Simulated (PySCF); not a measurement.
Gas-phase reaction: 3 SiH2Br2 ⇌ 2 SiHBr3 + SiH4

Energies from PySCF, thermal terms from the rigid-rotor harmonic-oscillator model, ideal gas at 1 bar. 'Table' is the NASA 1993 thermochemical table (part measured, part estimated). † marks an energy on the PBE0/def2-TZVP geometry and frequencies; other levels use their own. MP2 and CCSD(T) freeze the core. 6-31G* has spherical d functions here. All species are closed-shell singlets. Br: all electrons, no relativistic terms. MP2 isn't extrapolated to the basis-set limit; its ΔH°(298 K) is -5.7 kJ in def2-SVP and -5.5 kJ in def2-TZVPP. CCSD(T) isn't extrapolated to the basis-set limit; its ΔH°(298 K) is -2.5 kJ in def2-SVP and -0.7 kJ in def2-TZVPP. The harmonic model lacks anharmonicity and excited electronic states, which grow with temperature; levels with a mode under 35 cm⁻¹ are left out. Soft modes under 120 cm⁻¹ make the harmonic entropy rough for SiH2Br2, SiHBr3. The table's entry may be an old estimate for SiH2Br2, SiHBr3 (not checked at source).

ΔH° and ΔS° at 298 K: table 0 kJ, -29 J/K; CCSD(T)/def2-SVP† -2 kJ, -27 J/K; HF/6-31G* 22 kJ, -28 J/K; M06-2X/def2-TZVP† 6 kJ, -27 J/K; MP2/def2-SVP† -6 kJ, -27 J/K.

### Question
With the heat capacities included, give log10 K at 500, 1000, 1400, 1600, 1800 K for each.

### Answer
```csv
T (K),table,CCSD(T)/def2-SVP†,HF/6-31G*,M06-2X/def2-TZVP†,MP2/def2-SVP†
500,-1.5,-1.1,-3.7,-2.0,-0.8
1000,-1.4,-1.2,-2.5,-1.6,-1.0
1400,-1.4,-1.2,-2.2,-1.5,-1.1
1600,-1.4,-1.2,-2.0,-1.5,-1.1
1800,-1.4,-1.2,-2.0,-1.5,-1.1
```
Ten kJ in ΔG° is worth 1.04 decades in K at 500 K and 0.29 at 1800 K. Holding ΔH° and ΔS° at their 298 K values would give -1.5 (table), -1.3 (CCSD(T)/def2-SVP†), -2.1 (HF/6-31G*) at 1800 K.
